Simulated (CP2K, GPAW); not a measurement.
A CP2K input for a self-consistent single point of CdIn (P1, 2 atoms in the cell) (DFT PBEsol, GPW, DZVP-MOLOPT-SR-GTH basis, GTH-PBE potentials (GTH_POTENTIALS)):

```
&GLOBAL
  PROJECT run
  RUN_TYPE ENERGY_FORCE
  PRINT_LEVEL LOW
&END GLOBAL
&FORCE_EVAL
  METHOD Quickstep
  STRESS_TENSOR ANALYTICAL
  &DFT
    BASIS_SET_FILE_NAME BASIS_MOLOPT
    POTENTIAL_FILE_NAME GTH_POTENTIALS
    &QS
      METHOD GPW
      EPS_DEFAULT 1E-10
    &END QS
    &MGRID
      CUTOFF 500
      REL_CUTOFF 40
      NGRIDS 5
    &END MGRID
    &SCF
      SCF_GUESS ATOMIC
      EPS_SCF 1E-6
      MAX_SCF 100
      ADDED_MOS 5
      &DIAGONALIZATION
        ALGORITHM STANDARD
      &END DIAGONALIZATION
      &MIXING
        METHOD BROYDEN_MIXING
        ALPHA 0.2
        NBUFFER 12
        BETA 1.5
      &END MIXING
      &SMEAR ON
        METHOD FERMI_DIRAC
        ELECTRONIC_TEMPERATURE [K] 580.23
      &END SMEAR
    &END SCF
    &KPOINTS
      SCHEME MONKHORST-PACK 8 8 4
      GAMMA_CENTERED T
    &END KPOINTS
    &XC
      &XC_FUNCTIONAL
        &PBE
          PARAMETRIZATION PBESOL
        &END PBE
      &END XC_FUNCTIONAL
    &END XC
    &PRINT
      &MO
        EIGENVALUES T
        OCCUPATION_NUMBERS T
        NDIGITS 8
        FILENAME mo
        &EACH
          QS_SCF 0
        &END EACH
        ADD_LAST NUMERIC
      &END MO
      &MULLIKEN OFF
      &END MULLIKEN
    &END PRINT
  &END DFT
  &SUBSYS
    &CELL
      ABC 3.14011000 3.14010997 5.77185000
      ALPHA_BETA_GAMMA 90.00000000 90.00000000 120.00000028
      PERIODIC XYZ
    &END CELL
    &COORD
      SCALED
      Cd       0.01603100     0.01812400     0.49114100
      In       0.65063600     0.31520900     0.00885900
    &END COORD
    &KIND Cd
      BASIS_SET DZVP-MOLOPT-SR-GTH
      POTENTIAL GTH-PBE-q12
    &END KIND
    &KIND In
      BASIS_SET DZVP-MOLOPT-SR-GTH
      POTENTIAL GTH-PBE-q13
    &END KIND
  &END SUBSYS
  &PRINT
    &FORCES ON
    &END FORCES
    &STRESS_TENSOR ON
    &END STRESS_TENSOR
  &END PRINT
&END FORCE_EVAL
```

Problem. Write the same calculation as an input for GPAW.

Solution. This is the input that was run; spellings and numerical settings could be chosen otherwise.

```python
from ase import Atoms
from ase.units import GPa
from gpaw import GPAW

atoms = Atoms(['Cd', 'In'],
              cell=[[3.140110, 0.000000, 0.000000],
                    [-1.570055, 2.719415, 0.000000],
                    [0.000000, 0.000000, 5.771850]],
              scaled_positions=[[0.016031, 0.018124, 0.491141],
                                [0.650636, 0.315209, 0.008859]],
              pbc=True)

calc = GPAW(mode={'name': 'pw', 'ecut': 550},
            xc='PBEsol',
            kpts={'size': (8, 8, 4), 'gamma': True},
            occupations={'name': 'fermi-dirac', 'width': 0.05},
            nbands=-6,
            convergence={'density': 1e-05, 'energy': 1e-05},
            symmetry={'symmorphic': False, 'tolerance': 0.0005},
            maxiter=150)

atoms.calc = calc

energy = atoms.get_potential_energy()
print('Energy (eV):', round(energy, 6))
forces = atoms.get_forces()
print('Forces (eV/Ang):')
print(forces.round(5))
stress = atoms.get_stress()
print('Stress (GPa, Voigt):', (stress / GPa).round(4))
```

Basis settings and potentials, where a program has them, do not carry over. This input uses DFT PBEsol, plane waves, GPAW PAW datasets PBEsol (made by gpaw-setup).

The starting cell comes from a database of computed structures (which also holds hypothetical and non-ambient phases and stackings), without a prior relaxation at this level. Its atoms were displaced at random from the sites of space group no. 187.
